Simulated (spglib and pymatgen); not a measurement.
Space group I4/mmm (No. 139); a = b = 4.1804 Å, c = 12.9766 Å, α = β = γ = 90.00°

| atom | site | symmetry | x | y | z |
|---|---|---|---|---|---|
| Cu | 4c | mmm. | 0.0000 | 0.5000 | 0.0000 |
| Sn | 4e | 4mm | 0.0000 | 0.0000 | 0.3440 |
| Au | 4e | 4mm | 0.0000 | 0.0000 | 0.1292 |

In the conventional cell, repeated periodically, the Sn atom at (0.0000, 0.0000, 0.3440) of the first cell is replaced by Sc; no atom relaxes.

Question: What space group results, and how do the sites split?

Answer: Tetragonal, point group 4mm (order 8, from 16), Pearson symbol tP12. Sites in one of the equivalent settings:

Space group P4mm (No. 99); a = 4.180 Å, b = 4.180 Å, c = 12.977 Å, α = 90.00°, β = 90.00°, γ = 90.00°

```tsv
atom	site	symmetry	x	y	z
Cu	2c	2mm.	0.0000	0.5000	0.0000
Sn	1b	4mm	0.5000	0.5000	0.1560
Sc	1a	4mm	0.0000	0.0000	0.3440
Au	1b	4mm	0.5000	0.5000	0.3708
Au	1a	4mm	0.0000	0.0000	0.1292
Cu	2c	2mm.	0.0000	0.5000	0.5000
Sn	1a	4mm	0.0000	0.0000	0.6560
Sn	1b	4mm	0.5000	0.5000	0.8440
Au	1a	4mm	0.0000	0.0000	0.8708
Au	1b	4mm	0.5000	0.5000	0.6292
```

Structure: Materials Project mp-1071623, relaxed with DFT. Worked out with spglib and pymatgen to 0.01 Å.
